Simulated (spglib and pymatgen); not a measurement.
Space group P6₃/mmc (No. 194); a = b = 5.2845 Å, c = 6.6298 Å, α = β = 90.00°, γ = 120.00°

```
atom  site  symmetry       x       y       z
----  ----  --------  ------  ------  ------
Tm      2a      -3m.  0.0000  0.0000  0.0000
Tm      2d      -6m2  0.6667  0.3333  0.2500
In      2c      -6m2  0.3333  0.6667  0.2500
```

The cell is strained by +2 % along [111]; perpendicular directions and fractional coordinates are kept.

Q: Which space group has the crystal after this change?

A: Monoclinic, point group 2/m (order 4, from 24), Pearson symbol mS12. Sites in one of the equivalent settings:

Space group C2/c (No. 15); a = 5.3258 Å, b = 9.1530 Å, c = 6.7112 Å, α = γ = 90.00°, β = 91.11°

```json
[
 {"atom": "Tm", "site": "4a", "symmetry": "-1", "x": "0.0000", "y": "0.0000", "z": "0.0000"},
 {"atom": "Tm", "site": "4e", "symmetry": "2", "x": "0.0000", "y": "0.3333", "z": "0.2500"},
 {"atom": "In", "site": "4e", "symmetry": "2", "x": "0.0000", "y": "0.6667", "z": "0.2500"}
]
```

The structure is the DFT-relaxed one (GGA, GGA+U or r2SCAN) of Materials Project entry mp-21486. By spglib and pymatgen, symprec 0.01 Å.
